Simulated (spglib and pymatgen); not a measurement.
```cif
data_CsK3
_chemical_formula_sum 'K3 Cs1'
_space_group_name_H-M_alt 'Pm-3m'
_space_group_IT_number 221
_space_group_name_Hall '-P 4 2 3'
_cell_length_a 7.03429
_cell_length_b 7.03429
_cell_length_c 7.03429
_cell_angle_alpha 90.000
_cell_angle_beta 90.000
_cell_angle_gamma 90.000
loop_
_atom_site_label
_atom_site_type_symbol
_atom_site_symmetry_multiplicity
_atom_site_Wyckoff_symbol
_atom_site_fract_x
_atom_site_fract_y
_atom_site_fract_z
_atom_site_occupancy
K1 K 3 c 0.00000 0.50000 0.50000 1
Cs1 Cs 1 a 0.00000 0.00000 0.00000 1
```

### Question
Describe the stacking of atomic layers parallel to (001) and the surface mesh of an ideal cut.

### Answer
Surface mesh 7.034 Å × 7.034 Å, angle 90.0°, area 49.48 Å². The stacking repeats (up to a lateral shift) every 7.034 Å. Layers (atoms within 0.1 Å grouped), per mesh:

```json
[
 {"layer": "1", "height (Å)": "0.00", "atoms": "Cs K", "gap to next (Å)": "3.52"},
 {"layer": "2", "height (Å)": "3.52", "atoms": "K2", "gap to next (Å)": "3.52"}
]
```

The structure is the DFT-relaxed one (GGA, GGA+U or r2SCAN) of Materials Project entry mp-1185543. (spglib and pymatgen; tolerance 0.01 Å.)
